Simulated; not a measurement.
## NaGeCl3 (cubic perovskite) (Pm-3m): a band-gap study from PBEsol to G0W0 at the band limit

Wanted: the gap of NaGeCl3 (cubic perovskite) (Pm-3m) by functionals, hybrids and G0W0, carried to the basis limit, with what remains uncertain.

Program: an electronic-structure code. Level of theory: density functionals, hybrids, G0W0, plane waves, PAW. Results are calculated unless marked as measured.

### 1. The structure

Symmetry: Pm-3m, No. 221, cubic system. Conventional cell: a = 3.528 Å, b = 3.528 Å, c = 3.528 Å, α = 90.00°, β = 90.00°, γ = 90.00°. Nearest to Na lie 12 Cl at 2.49 Å. Nearest to Ge lie 6 Cl at 1.76 Å. Nearest to Cl lie 2 Ge at 1.76 Å and 4 Na at 2.49 Å. It derives from NaGeF3. Farther neighbours and most contacts between anions are not listed.

The start is a generated structure, not a measured one. The default PAW set here is soft_2. Its files were made with PBE.

### 2. Relaxing the structure

Gaps follow bond lengths, so the structure is brought to rest first.

This step: DFT, PBEsol, plane waves, PAW.

File input.yaml:

```yaml
crystal:
  lattice:
    - [3.5277472845, 0.0, 0.0]
    - [0.0, 3.5277472845, 0.0]
    - [0.0, 0.0, 3.5277472845]
  atoms:
    - { symbol: Na, position: [0.0, 0.0, 0.0] }
    - { symbol: Ge, position: [0.5, 0.5, 0.5] }
    - { symbol: Cl, position: [0.5, 0.5, 0.0] }
    - { symbol: Cl, position: [0.5, 0.0, 0.5] }
    - { symbol: Cl, position: [0.0, 0.5, 0.5] }
kpoints:
  mp_grid: { grid: [6, 6, 6] }
hamiltonian:
  xc: pbesol
scf:
  occupations: { method: fermi_dirac, width: 0.02 }
relax:
  f_tol: 0.01
  max_steps: 100
  cell: {}
```

Launch:

```console
$ dft run input.yaml --threads 4 --pin off --max-ram 17510MiB --backend cpu --events-out ev --progress --plain --runs-dir out
```

Numbers of over 12 decimals in the logs are rounded to 6 here.

The log of the run:

```text
Engine: dft, aarch64-unknown-linux-gnu
Pseudopotentials: kind: paw
Pseudopotential: Na, paw, valence charge 9, recommended cutoff 420 eV (normal), Na.paw
Pseudopotential: Ge, paw, valence charge 14, recommended cutoff 420 eV (normal), Ge.paw
Pseudopotential: Cl, paw, valence charge 7, recommended cutoff 420 eV (normal), Cl.paw
Functional definition: PBEsol
  exchange = pbesol_x
  correlation = pbesol_c
Crystal: 5 atoms, lattice volume = 43.903 Å³
Basis set: ecut = 420 eV, 847 PW (Γ), exchange–correlation on 48×48×48 points (8 copies of the dense FFT grid, shifted against one another)
Bands: 27, of which v1, the nominal top of the filled ones, is band 22 counted from 1 (21 counted from 0)
Symmetry: 48 space group operations
Space group: Pm-3m (ITA 221), of the structure as read, at distance tolerance 3.5e-5 Å
k-points: 20 of 216
Non-local potential: Na, projectors of the file, l = 0: 3, l = 1: 2, l = 2: 1
Non-local potential: Ge, projectors of the file, l = 0: 2, l = 1: 2, l = 2: 3, l = 3: 1
Non-local potential: Cl, projectors of the file, l = 0: 2, l = 1: 2, l = 2: 2
PAW form: soft (Blöchl's): semilocal exchange-correlation on the pseudo side does not see the compensation charge
PAW frozen core: Na, regenerated for the run's functional, and the local potential with it (the file was generated under x = pbe(κ = 0.804, μ = 0.219515), c = pbe(β = 0.066725))
PAW frozen core: Ge, regenerated for the run's functional, and the local potential with it (the file was generated under x = pbe(κ = 0.804, μ = 0.219515), c = pbe(β = 0.066725))
PAW frozen core: Cl, regenerated for the run's functional, and the local potential with it (the file was generated under x = pbe(κ = 0.804, μ = 0.219515), c = pbe(β = 0.066725))
PAW one-centre angular grid: Na, 110 points (default); XC on 64 Gauss nodes
PAW one-centre angular grid: Ge, 590 points (default); XC on 64 Gauss nodes
PAW one-centre angular grid: Cl, 110 points (default); XC on 64 Gauss nodes
Initial density: superposition of atomic densities (neutral atoms: chi_scale 0, normalization atom), corrected by the library's trained network
Initial wavefunctions: pseudopotential atomic-orbital guess
Functional: x = pbesol(κ = 0.804, μ = 0.123457), c = pbesol(β = 0.046)
SCF iter   1: F=—  HF=-8881.903172 eV  |F-HF|=—  |Δ(HF+E_count)|=         —  Δρ=2.38e-2  dr2=2.43e-1  ethr=1.77e-3  ⟨swp⟩=7.3  Hψ=2888  notcnv=0
preconditioner: auto → Kerker (q_TF=auto, 2.729 Å⁻¹)  [metal: Δε(μ)=0.068 eV  Ē_g=21.842 eV  σ=0.020 eV  W_gap=0.49  n_scr=18 (ndim 8)  ℏωp=36.3 eV  f_vac=0.000  D(μ)=3.01/eV (n_scr^D=26)]
SCF iter   2: F=—  HF=-8881.804123 eV  |F-HF|=—  |Δ(HF+E_count)|=   9.90e-2  Δρ=1.34e-2  dr2=7.30e-2  ethr=5.53e-4  ⟨swp⟩=2.0  Hψ=1209  notcnv=0  defer=11
[...]
relax step  15: F+E_penalty+E_count = -8917.13738086 eV  Δ(F+E_penalty+E_count) = -2.939e-2 eV  max|allowed force component| = 1.422e-28 eV/Å  Δτ_max = 0.0000 Å  P = +0.436 GPa  Ω = 133.247 Å³  stress off target by 4.36e-1 GPa  SCF on the basis re-selected at this cell (its energy is not comparable with the rows above)  (10 SCF iters)
[...]
relax step  18: F+E_penalty+E_count = -8917.13993403 eV  Δ(F+E_penalty+E_count) = -6.589e-5 eV  max|allowed force component| = 7.547e-30 eV/Å  Δτ_max = 0.0000 Å  P = +0.002 GPa  Ω = 135.136 Å³  stress off target by 2.47e-3 GPa  SCF on the basis re-selected at this cell (its energy is not comparable with the rows above)  (9 SCF iters)
basis re-selected at this cell: Δ(F+E_penalty+E_count) = -6.589e-5 eV, ΔP = -0.002 GPa vs the last step (what re-selecting the basis moved, of the pressure what is left beyond the Pulay correction that the steps carried, after the strain that the cell walked since its last selection, with what the two solves' SCF thresholds leave and, on support functions, any second-order correction that the steps lacked; it is no m [...]
SCF converged after 9 iterations
Free energy (F): -8917.139934 eV
Harris-Foulkes:  -8917.139934 eV  (|F-HF|=1.82e-12)
Internal energy: -8917.139933 eV  (E = F + TS)
E sigma→0 (E₀):  -8917.139934 eV
Entropy (-TS):   -0.000001 eV (-0.000 meV/atom)
Fermi energy:    4.728868 eV
--- Per-component energies (eV) ---
  E_band       = -513.550110
  E_kinetic    = 711.676716
  E_local      = -5097.342083  (includes V_loc(G=0)·N_el)
  E_nonlocal   = 616.423167
  E_hartree    = 2031.773728
  E_xc         = -430.655434
  E_vxc        = -477.306126  (∫ρ·V_xc dr)
  E_paw        = -4150.472903  (= ΣΔE_a)
  E_vpaw       = -330.549662  (= ΣTr[D̂ρ^β])
  E_aug_tail   = 0.000531  (compensation charges beyond the density's cutoff)
  E_ewald      = -2599.751582
  E_core_change = 1.207926  (= ΣΔE_core)
  E_smearing   = -0.000001  (= −TS)
  E_closure    = 0.000000  (closes the sum)
  Σ components = -8917.139934   (vs F -8917.139934, Δ=0.00e0)
--- Forces (eV/Å), atoms counted from 1 ---
  atom   1  Na     0.00000000     0.00000000     0.00000000
  atom   2  Ge     0.00000000     0.00000000     0.00000000
  atom   3  Cl    -0.00000000    -0.00000000     0.00000000
  atom   4  Cl    -0.00000000    -0.00000000     0.00000000
  atom   5  Cl     0.00000000    -0.00000000     0.00000000
  max |Σ_I F_I| component: 5.00e-30 eV/Å
--- Stress (GPa, compression-positive) ---
        0.002469       0.000000      -0.000000
        0.000000       0.002469      -0.000000
       -0.000000      -0.000000       0.002469
  P = ⅓ Tr σ = 0.0025 GPa (0.025 kbar)
--- Relaxed structure (15 steps of the walk, 15 accepted, 3 SCFs on fresh bases) ---
  F+E_penalty+E_count = -8917.13993403 eV   max|allowed force component| = 7.547e-30 eV/Å   (the final SCF, on the basis selected at the relaxed cell)
  cell:  # Å, volume = 135.1361 Å³
    - [5.131651, 0, 0]
    - [0, 5.131651, 0]
    - [0, 0, 5.131651]
  atoms:
    - { symbol: Na, position: [0, 0, 0] }
    - { symbol: Ge, position: [0.5, 0.500000, 0.500000] }
    - { symbol: Cl, position: [0.5, 0.500000, 0] }
    - { symbol: Cl, position: [0.5, 0, 0.500000] }
    - { symbol: Cl, position: [0, 0.500000, 0.500000] }
```

The job ended after 14 s (4 threads of Arm Neoverse V1, shared host; peak memory 0.47 GiB; 51 s of CPU time).

Step by step:

```csv
step,energy less that of the first step (eV),largest force component (eV/Å),pressure (GPa),volume (Å³)
1,0.0000,0.0000,345.60,43.90
2,-11.6008,0.0000,219.07,50.64
3,-19.6676,0.0000,137.97,58.04
4,-25.2877,0.0000,84.14,66.34
5,-28.9419,0.0000,48.09,75.39
6,-31.0241,0.0000,21.27,85.23
7,-31.6608,0.0000,0.41,95.05
8,-31.6609,0.0000,-0.03,95.26
9*,-33.4397,0.0000,20.40,95.26
10,-34.4687,0.0000,11.83,105.68
11,-35.0881,0.0000,5.30,117.63
12,-35.3101,0.0000,1.07,129.48
13,-35.3219,0.0000,-0.08,133.54
14,-35.3220,0.0000,0.00,133.25
15*,-35.3514,0.0000,0.44,133.25
16,-35.3538,0.0000,0.06,134.86
17,-35.3539,0.0000,0.00,135.14
18*,-35.3540,0.0000,0.00,135.14
```

Relaxation steps marked * repeat the geometry before them on a plane-wave basis chosen anew for their cell, so energy and pressure can jump there.

The run keeps the 48 symmetry operations that it works with, so distortions that break them were not tested.

```csv
cell as run,before,after,change
a (Å),3.528,5.132,+45.5 %
b (Å),3.528,5.132,+45.5 %
c (Å),3.528,5.132,+45.5 %
volume (Å³/atom),8.78,27.03,+207.8 %
```

Final coordinates:

```cif
data_structure
_symmetry_space_group_name_H-M 'P 1'
_symmetry_Int_Tables_number 1
_cell_length_a 5.1317
_cell_length_b 5.1317
_cell_length_c 5.1317
_cell_angle_alpha 90.000
_cell_angle_beta 90.000
_cell_angle_gamma 90.000
_cell_volume 135.14
loop_
_atom_site_label
_atom_site_type_symbol
_atom_site_fract_x
_atom_site_fract_y
_atom_site_fract_z
_atom_site_occupancy
Na1 Na 0.00000 0.00000 0.00000 1
Ge2 Ge 0.50000 0.50000 0.50000 1
Cl3 Cl 0.50000 0.50000 0.00000 1
Cl4 Cl 0.50000 0.00000 0.50000 1
Cl5 Cl 0.00000 0.50000 0.50000 1
```

### 3. PBEsol bands

The cheap functional maps the bands first; the places of the edges decide which points the dearer methods must see.

File input.yaml:

```yaml
crystal:
  lattice:
    - [5.1316507273, 0.0, 0.0]
    - [0.0, 5.1316507273, 0.0]
    - [0.0, 0.0, 5.1316507273]
  atoms:
    - { symbol: Na, position: [0.0, 0.0, 0.0] }
    - { symbol: Ge, position: [0.5, 0.5, 0.5] }
    - { symbol: Cl, position: [0.5, 0.5, 0.0] }
    - { symbol: Cl, position: [0.5, 0.0, 0.5] }
    - { symbol: Cl, position: [0.0, 0.5, 0.5] }
kpoints:
  mp_grid: { grid: [4, 4, 4] }
  band_path:
    path:
      - [[0.0, 0.0, 0.0], [0.0, 0.5, 0.0], [0.5, 0.5, 0.0], [0.0, 0.0, 0.0], [0.5, 0.5, 0.5], [0.0, 0.5, 0.0]]
      - [[0.5, 0.5, 0.5], [0.5, 0.5, 0.0]]
    npoints: 10
hamiltonian:
  xc: pbesol
scf:
  occupations: { method: fermi_dirac, width: 0.02 }
  n_extra_bands: 5
output:
  eigenvalues: true
  forces: true
  stress: true
  write_density: true
  write_potential: true
  elf: true
  volumetric_format: npy
```

The log of the run:

```text
[...]
Crystal: 5 atoms, lattice volume = 135.136 Å³
Basis set: ecut = 420 eV, 2601 PW (Γ), exchange–correlation on 72×72×72 points (8 copies of the dense FFT grid, shifted against one another)
Bands: 27, of which v1, the nominal top of the filled ones, is band 22 counted from 1 (21 counted from 0)
Symmetry: 48 space group operations
[...]
k-points: 10 of 64
[...]
SCF iter   1: F=—  HF=-8917.082051 eV  |F-HF|=—  |Δ(HF+E_count)|=         —  Δρ=2.75e-3  dr2=1.00e-2  ethr=1.77e-3  ⟨swp⟩=6.6  Hψ=1180  notcnv=0
[...]
SCF iter   7: F=-8917.076272 eV  HF=-8917.076272 eV  |F-HF|=3.64e-10  |Δ(HF+E_count)|=   6.89e-8  Δρ=1.01e-5  dr2=9.33e-8  ethr=2.27e-10  ⟨swp⟩=9.3  Hψ=1895  notcnv=0
SCF 1 converged in 7 iterations: F = -8917.076272 eV  dr2 = 9.33e-8
[...]
NSCF: frozen V_eff on 62 k-points
SCF converged after 7 iterations
Free energy (F): -8917.076272 eV
[...]
Internal energy: -8917.076269 eV  (E = F + TS)
E sigma→0 (E₀):  -8917.076271 eV
Entropy (-TS):   -0.000003 eV (-0.001 meV/atom)
Fermi energy:    4.724011 eV
[...]
--- Stress (GPa, compression-positive) ---
        0.297831       0.000000       0.000000
        0.000000       0.297831      -0.000000
        0.000000      -0.000000       0.297831
  P = ⅓ Tr σ = 0.2978 GPa (2.978 kbar)
--- Band table (eV; the first three rows and the last of 10) ---
  k-point 0: bands = [... 18 lower, 0.7174, 0.7987, 0.7987, 0.7987, 5.4246, 9.4768, 9.4768, 9.4819, ... 1 higher]
  k-point 1: bands = [... 18 lower, 0.6318, 0.7729, 0.7729, 0.9997, 6.0555, 8.0555, 8.9914, 9.3950, ... 1 higher]
  k-point 2: bands = [... 18 lower, 0.5499, 0.7767, 0.7767, 2.0469, 5.9810, 7.2382, 7.8488, 9.4479, ... 1 higher]
  k-point 9: bands = [... 18 lower, 1.3710, 1.3710, 1.3710, 4.5596, 4.9104, 4.9104, 4.9104, 6.3924, ... 1 higher]
```

Elapsed: 2.2 s, on 4 threads; peak memory 0.43 GiB; 8 s of CPU time.

Numbers from this step:

```
pressure             : 0.2978 GPa
filled bands         : 22
gap                  : 0.3509 eV
valence top at       : R
conduction bottom at : R
least direct gap     : 0.3509 eV
```

The gap is direct, at (0.500, 0.500, 0.500).

Electronic bands along the path, in eV, zero at the top of the highest nominally filled band:

```csv
point,band 19,band 20,band 21,band 22,band 23,band 24,band 25,band 26
Γ,-3.84,-3.76,-3.76,-3.76,0.86,4.92,4.92,4.92
halfway,-3.93,-3.79,-3.79,-3.56,1.50,3.50,4.43,4.84
X,-4.01,-3.78,-3.78,-2.51,1.42,2.68,3.29,4.89
halfway,-3.98,-3.94,-3.50,-2.17,1.21,2.81,3.04,3.93
M,-4.19,-4.19,-3.20,-1.22,0.96,0.96,3.01,4.33
halfway,-3.96,-3.92,-3.56,-3.25,2.00,3.10,3.35,4.52
Γ,-3.84,-3.76,-3.76,-3.76,0.86,4.92,4.92,4.92
halfway,-3.57,-3.57,-3.53,-3.05,2.28,2.82,2.82,3.23
R,-3.19,-3.19,-3.19,0.00,0.35,0.35,0.35,1.83
halfway,-3.66,-3.55,-3.42,-1.93,0.94,2.57,2.60,2.98
X,-4.01,-3.78,-3.78,-2.51,1.42,2.68,3.29,4.89
jump to R,-3.19,-3.19,-3.19,0.00,0.35,0.35,0.35,1.83
halfway,-3.55,-3.55,-3.19,-1.01,0.66,0.66,2.30,2.68
M,-4.19,-4.19,-3.20,-1.22,0.96,0.96,3.01,4.33
```

ELF in the ac plane at fractional y = 0.500, with atoms of Ge and Cl within 0.2 Å of it. It is the smooth field of the valence electrons, not physical close to the nuclei.

Ten even steps from '0' (0.01) to '9' (0.87), each cell a mean:
```
00169976998400
00037999985100
42003577641014
87311234320158
99722344432489
89843421343699
38954301144796
68953410243797
99833443432599
98511334321379
75101355421036
21015899873001
00158988997200
00279963898400
```
Columns run along a (5.1 Å), rows up along c (5.1 Å). Atoms in or near the plane, at fractional coordinates: Ge at (0.50, 0.50), Cl at (0.50, 0.00), Cl at (0.00, 0.50).

Valence density in the ac plane at fractional y = 0.500, with atoms of Ge and Cl within 0.2 Å of it. It is the smooth field of the valence electrons, not physical close to the nuclei.

Ten steps, logarithmic in the rise over the least value, from '0' (0 e/Å³) to '9' (39 e/Å³), each cell a mean:
```
00001332321000
00001233210000
00000112100000
10000011100001
22100122100012
33211256411123
13211489621232
23211378521133
32100134210123
11000011100011
00000011100000
00000122210000
00001233320000
00001321321000
```
Columns run along a (5.1 Å), rows up along c (5.1 Å). Atoms in or near the plane, at fractional coordinates: Ge at (0.50, 0.50), Cl at (0.50, 0.00), Cl at (0.00, 0.50).

### 4. PBEsol+SOC

Spin-orbit coupling can split or shift the edges; a non-collinear run measures by how much.

This step: DFT, PBEsol with spin-orbit coupling, plane waves, PAW.

input.yaml, the sections that differ from step 3:

```yaml
kpoints:
  mp_grid: { grid: [4, 4, 4] }
  band_path:
    path: [[0.0, 0.0, 0.0], [0.0, 0.5, 0.0], [0.5, 0.5, 0.0], [0.5, 0.5, 0.5]]
    npoints: 1
scf:
  occupations: { method: fermi_dirac, width: 0.02 }
  n_extra_bands: 10
magnetization:
  noncollinear: true
  spin_orbit: true
output:
  eigenvalues: true
  forces: true
  stress: true
# crystal, hamiltonian: as in step 3
```

The log of the run:

```text
[...]
non-collinear run that drives no moment, with spin-orbit: no starting moment large enough to seed its density (crystal.atoms[].spin), no starting occupations that ask for one, no magnetisation constraint and no magnetic field, so the semilocal B_xc is pinned to zero
Crystal: 5 atoms, lattice volume = 135.136 Å³
[...]
k-point 0: bands = [... 40 lower, 0.8401, 0.8401, 0.8401, 0.8401, 5.4242, 5.4242, 9.4766, 9.4766, ... 6 higher]
  k-point 1: bands = [... 40 lower, 0.8055, 0.8055, 1.0085, 1.0085, 6.0552, 6.0552, 8.0475, 8.0475, ... 6 higher]
  k-point 2: bands = [... 40 lower, 0.8065, 0.8065, 2.0487, 2.0487, 5.9770, 5.9770, 7.2378, 7.2378, ... 6 higher]
  k-point 9: bands = [... 40 lower, 1.3940, 1.3940, 4.5615, 4.5615, 4.7628, 4.7628, 4.9824, 4.9824, ... 6 higher]
[key lines of the parts left out:]
SCF converged after 11 iterations
Magnetization: |M| = 0.0000 μB,  M = (+0.0000, +0.0000, +0.0000) μB
Free energy (F): -8917.215269 eV
Fermi energy:    4.662151 eV
P = ⅓ Tr σ = 0.2940 GPa (2.940 kbar)
```

Wall time 7.3 s (4 threads); peak memory 0.82 GiB.

Numbers from this step:

| Quantity | Value |
| --- | --- |
| pressure | 0.2940 GPa |
| gap | 0.2014 eV |
| valence top at | R |
| conduction bottom at | R |
| least direct gap | 0.2014 eV |

The gap stands −0.15 eV against PBEsol.

### 5. r2SCAN

r2SCAN sits between gradient functionals and hybrids in what it does to gaps, at little more than semilocal cost.

This step: DFT, r2SCAN, plane waves, PAW.

input.yaml, the sections that differ from step 4:

```yaml
hamiltonian:
  xc: r2scan
scf:
  occupations: { method: fixed }
  n_extra_bands: 5
output:
  eigenvalues: true
  forces: true
  stress: true
  write_density: true
  write_potential: true
  elf: true
  volumetric_format: npy
# crystal, kpoints: as in step 4
# magnetization: removed
```

The log of the run:

```text
[...]
Crystal: 5 atoms, lattice volume = 135.136 Å³
Basis set: ecut = 500 eV, 3407 PW (Γ), exchange–correlation on 160×160×160 points (64 copies of the dense FFT grid, shifted against one another)
Bands: 27, of which v1, the nominal top of the filled ones, is band 22 counted from 1 (21 counted from 0)
Symmetry: 48 space group operations
[...]
k-points: 10 of 64
[...]
k-point 0: bands = [... 18 lower, 0.3688, 0.4494, 0.4494, 0.4494, 5.8459, 9.8511, 9.8511, 9.9711, ... 1 higher]
  k-point 1: bands = [... 18 lower, 0.2867, 0.4236, 0.4236, 0.7288, 6.4770, 8.3212, 9.3998, 9.8101, ... 1 higher]
  k-point 2: bands = [... 18 lower, 0.2078, 0.4269, 0.4269, 1.8891, 6.1644, 7.7011, 8.2485, 9.8287, ... 1 higher]
  k-point 9: bands = [... 18 lower, 1.0289, 1.0289, 1.0289, 4.5925, 5.1417, 5.1417, 5.1417, 6.8169, ... 1 higher]
[key lines of the parts left out:]
SCF converged after 7 iterations
Free energy (F): -9048.000718 eV
Fermi energy:    4.592468 eV
P = ⅓ Tr σ = 1.0889 GPa (10.889 kbar)
```

Elapsed: 2.8 s, on 4 threads; peak memory 0.69 GiB.

This step gave:

- pressure: 1.089 GPa
- gap: 0.5493 eV
- valence top at: R
- conduction bottom at: R
- least direct gap: 0.5493 eV

The gap stands +0.20 eV against PBEsol.

### 6. HSE06

HSE06 mixes in a quarter of exact exchange at short range. Exchange couples all pairs of k points, which makes a full band path dear, so levels are read on the mesh and at chosen points.

This step: DFT, HSE06, plane waves, PAW.

input.yaml: that of step 5 with these lines changed.

```diff
@@ -17,3 +17,3 @@
 hamiltonian:
-  xc: r2scan
+  xc: hse06
 scf:
@@ -23,4 +23,2 @@
   eigenvalues: true
-  forces: true
-  stress: true
   write_density: true
```

The log of the run:

```text
[...]
davidson cushion auto → on  (no smearing: the cushion is to keep the highest requested band from converging to the state above it; pin scf.eigensolver.cushion to override)
Crystal: 5 atoms, lattice volume = 135.136 Å³
Basis set: ecut = 420 eV, 2601 PW (Γ)
Bands: 27, of which v1, the nominal top of the filled ones, is band 22 counted from 1 (21 counted from 0)
Symmetry: 48 space group operations
[...]
k-points: 10 of 64
[...]
Fermi energy:    4.412068 eV
[...]
--- Band table (eV; the first three rows and the last of 10) ---
  k-point 0: bands = [... 18 lower, -0.2148, -0.0882, -0.0882, -0.0882, 5.8697, 10.0316, 10.0316, 10.1183, ... 1 higher]
  k-point 1: bands = [... 18 lower, -0.2982, -0.1295, -0.1295, 0.2847, 6.5046, 8.7008, 9.5347, 10.1017, ... 1 higher]
  k-point 2: bands = [... 18 lower, -0.3786, -0.1305, -0.1305, 1.5463, 6.4700, 7.7123, 8.3700, 10.2398, ... 1 higher]
  k-point 9: bands = [... 18 lower, 0.4848, 0.4848, 0.4848, 4.4121, 5.3638, 5.3638, 5.3638, 6.8256, ... 1 higher]
[key lines of the parts left out:]
Free energy (F): -9028.056201 eV
```

It took 38 s on 4 threads; peak memory 2.4 GiB; 2.4 min of CPU time.

This step gave:

- gap: 0.9517 eV
- valence top at: R
- conduction bottom at: R
- least direct gap: 0.9517 eV

The gap stands +0.60 eV against PBEsol.

(Continued in part 2 of 2.)

[Paths, hosts, dates, memory and timing lines, banners, echoed tables and standing remarks are left out of the program output.]

[Logs are printed without paths, hosts, clocks, repeated set-up lines and the standing remarks that a program may print on its own settings, such as how far it seeks lower states.]

[Runs of the session that timed out or met a known fault of the program may be left out.]

[Cells called generated may have been cut or substituted from an entry of the Crystallography Open Database or the Materials Project.]

[Hosts, paths, dates, database ids (printed as entryN), source tags and the programs' standing remarks are cut or masked in the printed files.]
